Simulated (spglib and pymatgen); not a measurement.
Simulated powder pattern, Cu Kα1, λ = 1.54056 Å (kinematic, ideal powder, no thermal factors, no anomalous dispersion; the 14 strongest lines at most, above 1 %, up to 2θ = 90°):

```csv
2θ (°),I/Imax (%)
10.31,28
15.78,27
21.56,31
21.73,33
27.66,51
27.66,100
28.08,86
28.93,62
30.06,38
38.77,31
39.24,79
42.21,95
42.62,26
51.93,25
```

To which candidate does the pattern belong?
A) Ba2Mg3F10, C2/m (No. 12), a = 18.5041 Å, b = 5.9403 Å, c = 7.7946 Å, α = γ = 90.00°, β = 112.09°
B) EuMgF4, Cmcm (No. 63), a = 4.0850 Å, b = 14.9586 Å, c = 5.6079 Å, α = β = γ = 90.00°
C) Ba(BrF4)2, I-4 (No. 82), a = b = 9.6693 Å, c = 7.9628 Å, α = β = γ = 90.00°
D) Ba7(ClF6)2, P-6 (No. 174), a = b = 10.6844 Å, c = 4.1829 Å, α = β = 90.00°, γ = 120.00°

A, Ba2Mg3F10, C2/m (No. 12), a = 18.5041 Å, b = 5.9403 Å, c = 7.7946 Å, α = γ = 90.00°, β = 112.09°

Other candidates: Ba(BrF4)2, DFT-relaxed, Materials Project mp-1190125; EuMgF4, DFT-relaxed, Materials Project mp-9539; Ba7(ClF6)2, DFT-relaxed, Materials Project mp-23547.

Structure: Materials Project mp-541162, relaxed with DFT. (spglib and pymatgen; tolerance 0.01 Å.)
